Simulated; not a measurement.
# W2NO2 monolayer: phonons and vibrational spectra, part 3 of 3

Task: relax W2NO2 monolayer, then find its harmonic phonons.

DFT LDA, scalar-relativistic, plane waves, PAW.

So far. Step 4 (Relaxing to small forces for the phonons): The largest force component left is 0.039 meV/Å, within the tolerances set. Step 5 (Modes at Γ): Before it was imposed, the acoustic sum rule was missed by 4.9e-5 eV/Å². Small misses are needed for a sound result but don't prove that mesh and cutoff are converged. The lowest optical mode is real, 124 cm⁻¹.

**6. Response at finite wavevector (continued)**

The partial phonon density of states has structure finer than the step of the table below, so its rows give means over 50 cm⁻¹, whole bins alone (the curve runs from -143 to 756 cm⁻¹). Peaks (cm⁻¹: height): N 507.2: 0.0246, 693.8: 0.0488, 716.4: 0.0575; O 428.1: 0.123, 490.3: 0.0338; W -80.6: 0.00927, 117.2: 0.0475, 224.6: 0.0391.

Phonopy on the run's constants, 21x21x1 mesh, Gaussian sigma 6.4 cm-1. Interpolated from a 2×2×1 q mesh, rough between the solved points. Partial phonon density of states against wavenumber; means over each step; values in 1/cm⁻¹/cell:

```
wavenumber (cm⁻¹)        N        O        W
             -100  0.00115   3.9e-4  0.00691
              -50   4.5e-4   1.7e-4  0.00410
                0   1.5e-4   1.3e-4  0.00239
               50   6.1e-4   6.7e-4   0.0130
              100   4.8e-4  0.00159   0.0312
              150   2.1e-4   8.1e-4   0.0332
              200   1.7e-5   4.2e-4   0.0105
              250   4.9e-6   5.3e-4  0.00972
              300        0        0        0
              350        0   7.0e-6   6.8e-7
              400   3.2e-4   0.0440  0.00136
              450  0.00273   0.0405  0.00208
              500   0.0140   0.0262  0.00321
              550  0.00119  0.00400   2.7e-4
              600        0        0        0
              650   5.0e-5   7.6e-7   1.1e-6
              700   0.0355   3.7e-4  0.00105
```

Symmetry leaves 2 wavevectors to solve. The lowest mode among them, the acoustic zeros apart, lies at q = (0, -0.5, 0) and is imaginary, 134.0i cm⁻¹, so the energy falls along it.

**7. Isotope substitution, element N, natural mass 14.007 amu**

An isotope changes the mass and not the force constants, so no new electronic calculation is needed; the shifts show which modes move this element.

The same force constants with the mass of N changed from 14.007 to 15.000 u (phonopy, no LO-TO term). Both lists are sorted by frequency; levels can cross, so a row need not hold one and the same mode. Modes under 3 cm⁻¹ are left out. Isotope shifts, by row:

```
       q  rank  natural mass (cm⁻¹)  changed mass (cm⁻¹)
   0 0 0     4                123.5                123.5
   0 0 0     5                123.5                123.5
   0 0 0     6                234.9                234.9
   0 0 0     7                391.4                391.1
   0 0 0     8                391.4                391.1
   0 0 0     9                  432                  432
   0 0 0    10                  432                  432
   0 0 0    11                464.3                453.8
   0 0 0    12                542.4                542.4
   0 0 0    13                554.1                548.6
   0 0 0    14                716.8                693.9
   0 0 0    15                716.8                693.9
0 -0.5 0     1                 -134               -133.3
0 -0.5 0     2               -50.87               -50.79
0 -0.5 0     3                  136                  136
0 -0.5 0     4                144.7                144.7
0 -0.5 0     5                151.2                151.2
0 -0.5 0     6                236.8                236.8
0 -0.5 0     7                407.9                407.8
0 -0.5 0     8                418.5                418.5
0 -0.5 0     9                419.6                418.9
0 -0.5 0    10                  442                  442
0 -0.5 0    11                457.2                453.2
0 -0.5 0    12                493.2                493.2
0 -0.5 0    13                517.1                506.7
0 -0.5 0    14                693.7                671.6
0 -0.5 0    15                724.4                701.3
```

A mode of this element alone would shift by -3.37 %. The highest zone-centre frequency without the field goes from 716.8 to 693.9 cm⁻¹ (-3.2 %). The product of the frequency ratios over all optical modes at Γ is 0.906; the product rule, (m/m′)^(3k/2) (M′/M)^(3/2) with k = 1 such atoms and M the mass of the cell, gives 0.906.

**8. Another isotope, element O, natural mass 15.999 amu**

The same for O, from 16.00 to 18.00 u.

A mode of this element alone would shift by -5.72 %. The highest zone-centre frequency without the field goes from 716.8 to 715.6 cm⁻¹ (-0.2 %). The product of the frequency ratios over all optical modes at Γ is 0.712; the product rule, (m/m′)^(3k/2) (M′/M)^(3/2) with k = 2 such atoms and M the mass of the cell, gives 0.713.

**9. Isotope substitution, element W, natural mass 183.84 amu**

The same for W, from 183.84 to 185.95 u.

The same force constants with the mass of W changed from 183.840 to 185.954 u (phonopy, no LO-TO term). Both lists are sorted by frequency; levels can cross, so a row need not hold one and the same mode. Modes under 3 cm⁻¹ are left out. Isotope shifts, by row:

```
       q  rank  natural mass (cm⁻¹)  changed mass (cm⁻¹)
   0 0 0     4                123.5                122.8
   0 0 0     5                123.5                122.8
   0 0 0     6                234.9                233.7
   0 0 0     7                391.4                391.1
   0 0 0     8                391.4                391.1
   0 0 0     9                  432                431.9
   0 0 0    10                  432                431.9
   0 0 0    11                464.3                464.1
   0 0 0    12                542.4                542.2
   0 0 0    13                554.1                554.1
   0 0 0    14                716.8                716.7
   0 0 0    15                716.8                716.7
0 -0.5 0     1                 -134               -133.4
0 -0.5 0     2               -50.87               -50.61
0 -0.5 0     3                  136                135.2
0 -0.5 0     4                144.7                143.9
0 -0.5 0     5                151.2                150.4
0 -0.5 0     6                236.8                235.6
0 -0.5 0     7                407.9                407.8
0 -0.5 0     8                418.5                418.5
0 -0.5 0     9                419.6                419.6
0 -0.5 0    10                  442                  442
0 -0.5 0    11                457.2                456.7
0 -0.5 0    12                493.2                492.9
0 -0.5 0    13                517.1                517.1
0 -0.5 0    14                693.7                693.6
0 -0.5 0    15                724.4                724.2
```

A mode of this element alone would shift by -0.57 %. The highest zone-centre frequency without the field goes from 716.8 to 716.7 cm⁻¹ (-0.0 %). The product of the frequency ratios over all optical modes at Γ is 0.981; the product rule, (m/m′)^(3k/2) (M′/M)^(3/2) with k = 2 such atoms and M the mass of the cell, gives 0.981.

**10. Results**

```yaml
space_group_after_relaxation_within_0p01_a: P-3m1
area_per_atom: 1.70 Å²
electronic_character: no gap on this mesh
highest_optical_mode_at_the_zone_centre_no_lo_to_term: 717 cm⁻¹
lowest_optical_zone_centre_mode: 124 cm⁻¹
lowest_mode_on_the_q_mesh_acoustic_modes_at_gamma_apart: -134 cm⁻¹
highest_frequency_on_the_path_or_at_a_solved_wavevector: 724 cm⁻¹
imaginary_modes_on_the_2x2x1_q_mesh: yes
```

Modes are clearly imaginary (beyond 10i cm⁻¹) at 1 of the 2 irreducible wavevectors, most at q = (0, -0.5, 0) (134.0i cm⁻¹), so this structure is not a minimum of the energy. The optical modes at Γ span 124 to 717 cm⁻¹. The highest mode in this list at Γ, 716.8 cm⁻¹, is mostly motion of N (95 % of the kinetic energy). The q mesh stands for a supercell only 6.3 Å across, so branches between the solved wavevectors are rough. With no gap, or one that is small against the smearing, the frequencies hang on the k mesh and the smearing, most of all near Kohn anomalies. The phonon runs are without spin polarisation, although the cell has an odd electron count. In a sheet or slab the interpolated bending branch near Γ is rough, since the rotational sum rule isn't imposed. Spin-orbit coupling is left out, which can matter for the heavy elements here. A phonon run warned that its eigensolver left some bands unconverged in a pass. The starting cell was built on a prototype and not taken from a measurement. These are harmonic frequencies at zero temperature: anharmonic shifts, linewidths and thermal expansion are left out.

Measured cost of this study's runs, whether or not they are used above (LDA, W2NO2, cutoff 420 eV), all on 8 threads of Intel Xeon Platinum 8488C (Sapphire Rapids), shared host:

| run | atoms | k-mesh | q-mesh | runs | wall time |
| --- | --- | --- | --- | --- | --- |
| SCF | 5 | 9×9×1 | – | 1 | 2.1 s |
| cell relaxation | 5 | 9×9×1 | – | 1 | 47 s |
| cell relaxation | 5 | 15×15×1 | – | 1 | 32 s |
| cell relaxation | 5 | 18×18×1 | – | 1 | 33 s |
| DFPT phonons | 5 | 18×18×1 | – | 1 | 4.9 min |
| DFPT phonons | 5 | 18×18×1 | 2×2×1 | 1 | 8.3 min |
| SCF | 10 | 12×8×1 | – | 11 | 12 to 19 s each |
| cell relaxation | 10 | 12×8×1 | – | 2 | 7 to 11 min each |

[Logs are printed without paths, hosts, clocks, repeated set-up lines and the standing remarks that a program may print on its own settings, such as how far it seeks lower states.]

[Hosts, paths, dates, database ids (printed as entryN), source tags and the programs' standing remarks are cut or masked in the printed files.]
